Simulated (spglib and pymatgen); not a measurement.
```cif
data_H12As4Ca2Mn2O20
_chemical_formula_sum 'Ca2 Mn2 H12 As4 O20'
_space_group_name_H-M_alt 'P-1'
_space_group_IT_number 2
_space_group_name_Hall '-P 1'
_cell_length_a 7.05119
_cell_length_b 7.74503
_cell_length_c 8.57752
_cell_angle_alpha 84.600
_cell_angle_beta 82.105
_cell_angle_gamma 81.569
loop_
_atom_site_label
_atom_site_type_symbol
_atom_site_symmetry_multiplicity
_atom_site_Wyckoff_symbol
_atom_site_fract_x
_atom_site_fract_y
_atom_site_fract_z
_atom_site_occupancy
Ca1 Ca 2 i 0.12820 0.89850 0.17030 1
Mn1 Mn 2 i 0.33820 0.15050 0.42190 1
H1 H 2 i 0.42210 0.23300 0.04480 1
H2 H 2 i 0.24970 0.53980 0.08170 1
H3 H 2 i 0.87560 0.39130 0.05220 1
H4 H 2 i 0.49830 0.42350 0.27350 1
H5 H 2 i 0.28480 0.51100 0.33770 1
H6 H 2 i 0.23470 0.47230 0.67900 1
As1 As 2 i 0.36420 0.13700 0.81520 1
As2 As 2 i 0.83490 0.22870 0.42770 1
O1 O 2 i 0.13940 0.62640 0.05660 1
O2 O 2 i 0.58130 0.70670 0.06170 1
O3 O 2 i 0.42330 0.00460 0.20700 1
O4 O 2 i 0.17770 0.03830 0.91390 1
O5 O 2 i 0.05550 0.12640 0.35130 1
O6 O 2 i 0.36130 0.40430 0.28800 1
O7 O 2 i 0.76930 0.40450 0.28660 1
O8 O 2 i 0.16090 0.69470 0.39370 1
O9 O 2 i 0.30250 0.26390 0.65090 1
O10 O 2 i 0.65920 0.09650 0.42950 1
```

Task: Decompose the zone-centre vibrations into irreducible representations and say which are IR or Raman active.

Result: Point group -1, 40 atoms in the primitive cell, 120 modes. Γ = 60Ag + 60Au. Acoustic: 3Au. IR active: 57Au. Raman active: 60Ag. Silent: none. (Labels as in phonopy's character tables, standard setting.)

The structure is the DFT-relaxed one (GGA, GGA+U or r2SCAN) of Materials Project entry mp-780696. Analysis: spglib and pymatgen, 0.01 Å.
